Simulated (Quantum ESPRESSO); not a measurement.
Troubleshooting Quantum ESPRESSO: a failed run on SrSe (Fm-3m, 2 atoms in the cell). The aim is a zone-centre phonon calculation with DFT, LDA (PZ), plane waves, GBRV 1.5 ultrasoft (LDA) pseudopotentials.

The self-consistent step had converged with these keywords: prefix = run; ecutwfc = 40 Ry; ecutrho = 200 Ry; occupations = smearing; smearing = fermi-dirac; degauss = 0.00147 Ry; potentials = {Sr: sr_lda_v1.uspp.F.UPF, Se: se_lda_v1.uspp.F.UPF}; K_POINTS = automatic 5 5 5 1 1 1; conv_thr = 1e-08 Ry. The next shown step is ph.x.

The input file:

```fortran
phonons at the zone centre
&INPUTPH
    prefix = 'pwscf'
    outdir = './out'
    tr2_ph = 1.0d-14
    fildyn = 'dyn.G'
/
0.0 0.0 0.0
```

Output (repeated stretches shortened):

```
     Reading xml data from directory:

     ./out/pwscf.save/
     Message from routine qexsd_readschema :
     xml data file ./out/pwscf.save/data-file-schema.xml not found

 %%%%%%%%%%%%%%%%%%%%%%%%%%%%%%%%%%%%%%%%%%%%%%%%%%%%%%%%%%%%%%%%%%%%%%%%%%%%%%
     Error in routine read_xml_file (1):
     fatal error reading xml file
 %%%%%%%%%%%%%%%%%%%%%%%%%%%%%%%%%%%%%%%%%%%%%%%%%%%%%%%%%%%%%%%%%%%%%%%%%%%%%%

     stopping ...
```

Question: From the messages shown, name the fault and mend the input.

Answer: The fault is another prefix in a later step of the chain. A later step finds the saved data by prefix and folder. To fix it, use one prefix throughout. The program stopped in the step ph.x before computing anything there.

On the sound input: the starting cell comes from a database of computed structures (which also holds hypothetical and non-ambient phases and stackings), without a prior relaxation at this level. Its lattice was rescaled by a random factor within 2.5 % of one.
